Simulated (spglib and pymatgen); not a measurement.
The cell below is in an arbitrary setting: basis, origin, orientation and order of atoms are not standard.

```
CsFe2F6
1.0
    0.00000     7.41810     0.00000
    3.70905    -3.70905     5.15106
    3.70905     3.70905    -5.15106
Cs F Fe
2 12 4
Cartesian
  5.06901   1.69593   3.24620
  1.35996   1.69593   0.67067
  3.62115   3.95711   0.67067
  3.62115   3.14379  -1.90486
  6.51688   6.85284   0.67067
  3.62115   6.85284   0.67067
  3.62115   7.66616  -1.90486
  5.06901   5.40498   2.66227
  2.80783  -0.56526   3.24620
  5.06901   5.40498  -1.32094
  6.51688   3.95711   0.67067
  1.35996   5.40498   1.25459
  5.06901   1.69593   0.08674
  2.80783   3.95711   3.24620
  3.21449   9.11403  -3.19263
  5.06901   3.55045  -0.61710
  3.21449   5.40498   1.95843
  5.06901   7.25950  -0.61710
```

Question: Find the space group, the conventional cell and the occupied Wyckoff positions.

Answer: Tetragonal, point group 4/mmm, Pearson symbol tI36; the primitive cell holds 18 atoms. Sites, in one of the equivalent choices of origin:

Space group I4₁/amd, origin choice 1 (No. 141); a = 7.4181 Å, b = 7.4181 Å, c = 10.3021 Å, α = 90.00°, β = 90.00°, γ = 90.00°

```
atom  site  symmetry       x       y       z
----  ----  --------  ------  ------  ------
Cs      4b      -4m2  0.0000  0.0000  0.5000
Fe      8c     .2/m.  0.0000  0.2500  0.1250
F      16g       ..2  0.1952  0.1952  0.0000
F       8e      2mm.  0.0000  0.0000  0.1933
```

The structure is the DFT-relaxed one (GGA, GGA+U or r2SCAN) of Materials Project entry mp-1105732. Worked out with spglib and pymatgen to 0.01 Å.
